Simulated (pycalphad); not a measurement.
CALPHAD calculation (pycalphad, COST 507 light-alloy database (1999)), 1 atm. These are 1990s assessments: newer ones move some temperatures and phases. Diffusion is slow at the low end, where real alloys seldom reach equilibrium.

Molar enthalpy of Mg-4.298Cu-21.45Zn (wt.%) in equilibrium (SER reference):

```json
[
 {"T (°C)": "777", "H (kJ/mol)": "28.23", "phases": "LIQUID"},
 {"T (°C)": "737", "H (kJ/mol)": "26.83", "phases": "LIQUID"},
 {"T (°C)": "697", "H (kJ/mol)": "25.42", "phases": "LIQUID"},
 {"T (°C)": "657", "H (kJ/mol)": "24.00", "phases": "LIQUID"},
 {"T (°C)": "617", "H (kJ/mol)": "22.58", "phases": "LIQUID"},
 {"T (°C)": "577", "H (kJ/mol)": "21.18", "phases": "LIQUID"},
 {"T (°C)": "557", "H (kJ/mol)": "20.50", "phases": "LIQUID"},
 {"T (°C)": "537", "H (kJ/mol)": "18.68", "phases": "LIQUID + HCP_A3"},
 {"T (°C)": "497", "H (kJ/mol)": "15.65", "phases": "LIQUID + HCP_A3"},
 {"T (°C)": "457", "H (kJ/mol)": "13.41", "phases": "LIQUID + HCP_A3"},
 {"T (°C)": "417", "H (kJ/mol)": "10.54", "phases": "HCP_A3 + LIQUID + LAVES_C15"},
 {"T (°C)": "377", "H (kJ/mol)": "7.34", "phases": "HCP_A3 + LAVES_C36"},
 {"T (°C)": "357", "H (kJ/mol)": "6.74", "phases": "HCP_A3 + LAVES_C36"},
 {"T (°C)": "337", "H (kJ/mol)": "6.15", "phases": "HCP_A3 + LAVES_C36"},
 {"T (°C)": "297", "H (kJ/mol)": "4.97", "phases": "HCP_A3 + LAVES_C36"},
 {"T (°C)": "257", "H (kJ/mol)": "3.82", "phases": "HCP_A3 + LAVES_C36 + MGZN"},
 {"T (°C)": "217", "H (kJ/mol)": "2.67", "phases": "HCP_A3 + LAVES_C36 + MGZN"},
 {"T (°C)": "177", "H (kJ/mol)": "1.56", "phases": "HCP_A3 + LAVES_C36 + MGZN"},
 {"T (°C)": "137", "H (kJ/mol)": "0.47", "phases": "HCP_A3 + LAVES_C36 + MGZN"},
 {"T (°C)": "97", "H (kJ/mol)": "-0.60", "phases": "HCP_A3 + LAVES_C36 + MGZN"}
]
```

Cooling from 557 °C to 377 °C, across the freezing range, releases 13.2 kJ/mol, or 454 J/g. The slope is 34 J/(mol K) in the liquid and 30 J/(mol K) just below the solidus, where it includes any heat of precipitation. Liquidus 553 °C, solidus 383 °C. Changes were sought between steps of 20 K, so a narrower field can be missed.

Database names, with the compositions (at.%) that they take in these runs: LAVES_C15: Zn 44 Mg 34 Cu 23; LAVES_C36: Zn 51-54 Mg 33 Cu 13-16; MGZN: Mg 48 Zn 46 Cu 6. HCP_A3 is hcp.
